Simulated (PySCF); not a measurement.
Gas-phase reaction: GeH4 + 4 Cl = GeCl4 + 2 H2

Computed with PySCF (xtb for GFN2) and rigid-rotor harmonic-oscillator thermochemistry at 1 bar. † marks an energy on the PBE0/def2-TZVP geometry and frequencies; other levels use their own. Open shells (unrestricted): Cl (multiplicity 2); the rest are closed-shell singlets. GFN2 has no spin-polarisation term. Spin-orbit splitting is ignored; it lowers the true energy and changes the entropy of Cl. Ge: all electrons, no relativistic terms.

| level | ΔH°(298 K), kJ |
|---|---|
| GFN2-xTB | (withheld) |
| PBE/def2-SVP | (withheld) |
| PBE/def2-TZVP† | -1095 |
| ωB97M-V/def2-TZVP† | -1090 |
| ωB97X-V/def2-TZVP† | -1074 |

Task: Some entries are withheld; supply them.

Result: 
- GFN2-xTB, ΔH°(298 K), kJ: -1091
- PBE/def2-SVP, ΔH°(298 K), kJ: -1079
